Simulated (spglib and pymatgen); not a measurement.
# K2NaErCl6: a form to analyse

K₂NaErCl₆: cubic, a = 10.6784 Å, b = 10.6784 Å, c = 10.6784 Å, α = 90.00°, β = 90.00°, γ = 90.00°.

Q: Compute d for (2 -2 3) and (3 0 -1) and their interplanar angle.

A: d(2 -2 3) = 2.590 Å, d(3 0 -1) = 3.377 Å, angle between normals 76.7°; both lie in the zone [2 11 6].

Q: Give the spacings of the planes (312) and (310) and the angle between them.

A: d(312) = 2.854 Å, d(310) = 3.377 Å, angle between normals 32.3°; both lie in the zone [-1 3 0].

Q: Compute d for (132) and (2 -2 1) and their interplanar angle.

A: d(132) = 2.854 Å, d(2 -2 1) = 3.559 Å, angle between normals 100.3°; both lie in the zone [7 3 -8].

Coordinates from mp-1111647 of the Materials Project (computed, not measured). (spglib and pymatgen; tolerance 0.01 Å.)
